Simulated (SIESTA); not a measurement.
Band structure of NiS2 (P1, 3 atoms in the cell).

```
CELL_PARAMETERS angstrom
      0.00000     2.84673     2.84673
      2.84673     0.00000     2.84673
      2.84673     2.84673     0.00000
ATOMIC_POSITIONS crystal
  Ni 0.99401 0.00847 0.97771
  S  0.24837 0.23639 0.27566
  S  0.75762 0.75514 0.74663
```
Moments meant for the start (each program seeds them in its own way; μB, in the order of the atoms Ni S S): 2.0 0.0 0.0.

Method: GGA PBEsol, numerical atomic orbitals DZP, PseudoDojo PBEsol standard norm-conserving potentials (rewritten from UPF to PSML) in SIESTA.

Settings: XC.functional = GGA; XC.authors = PBEsol; potentials = PseudoDojo PBEsol standard; PAO.BasisSize = DZP; PAO.EnergyShift = 0.01 Ry; MeshCutoff = 350 Ry; kgrid.MonkhorstPack = 5 5 5; OccupationFunction = MP; OccupationMPOrder = 0; ElectronicTemperature = 1160.45 K; Spin = polarized; DM.InitSpin = [1 +2.00, 2 +0.00, 3 +0.00]; MaxSCFIterations = 150; SCF.Mixer.Method = Pulay.

The starting cell comes from a database of computed structures (which also holds hypothetical and non-ambient phases and stackings), without a prior relaxation at this level. Its atoms were displaced at random from the sites of space group no. 225. The moments shrank to a small part of their start, a low-spin state that need not be the lowest. Values carry the incompleteness of an atom-centred basis.

Levels in eV from the Fermi level, bands 12 to 17 of the first spin channel:
```tsv
point	12	13	14	15	16	17
Γ	-1.01	-0.73	-0.57	-0.43	-0.42	-0.40
X	-2.38	-2.03	-1.85	1.33	1.41	1.51
W	-2.15	-1.95	-1.19	-1.13	1.03	1.84
K	-2.26	-2.00	-1.50	-0.07	0.55	1.49
L	-3.22	-2.32	-2.28	-1.60	-0.32	-0.05
U	-2.19	-2.02	-1.63	-0.13	0.70	1.46
```

Bands cross the Fermi level along this path, so the cell is metallic at this level.

Higher empty bands are left out: an atom-centred basis made for the valence describes them poorly.

The net moment of the cell came out as 0.63 μB.
